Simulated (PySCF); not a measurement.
Gas-phase reaction: CH2FCF3 + H ⇌ F + CH3CF3

Method: PySCF energies plus ideal-gas RRHO corrections (1 bar). † marks an energy on the PBE0/def2-TZVP geometry and frequencies; other levels use their own. Open shells (unrestricted): H (multiplicity 2), F (multiplicity 2, electronic degeneracy 6); the rest are closed-shell singlets. Spin-orbit splitting is ignored; it lowers the true energy and changes the entropy of F. The harmonic model lacks anharmonicity and excited electronic states, which grow with temperature; levels with a mode under 35 cm⁻¹ are left out. Internal rotation in CH2FCF3, CH3CF3 is treated as a harmonic vibration of one conformer, which makes the entropy rough.

| level | ΔE electronic, kJ | ΔH°(298 K), kJ | ΔS°(298 K), J/K | ΔG°(2500 K), kJ |
|---|---|---|---|---|
| PBE/def2-SVP | 44 | 60 | 15 | 44 |
| PBE/def2-TZVP† | 31 | 47 | 16 | 28 |
| PBE0/def2-SVP† | 12 | 29 | 16 | 9 |
| PBE0/def2-TZVP | 5 | 21 | 16 | 2 |
| r2SCAN/def2-TZVP† | 6 | 22 | 16 | 3 |
ΔH° is lowest at PBE0/def2-TZVP and highest at PBE/def2-SVP. No reference value is set beside these.
